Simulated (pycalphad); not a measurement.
# Phase fractions of Al-0.3512Zn-39.84Sn (wt.%)

CALPHAD calculation (pycalphad, COST 507 light-alloy database (1999)), 1 atm. These are 1990s assessments: newer ones move some temperatures and phases. Phase fractions are per mole of atoms.

```csv
T (°C),liquid,fcc,bct (Sn)
607,1.000,-,-
567,0.254,0.746,-
527,0.196,0.804,-
487,0.173,0.827,-
447,0.159,0.841,-
407,0.150,0.850,-
367,0.144,0.856,-
327,0.140,0.860,-
287,0.137,0.863,-
247,0.135,0.865,-
207,-,0.868,0.132
167,-,0.868,0.132
127,-,0.868,0.132
87,-,0.869,0.131
```
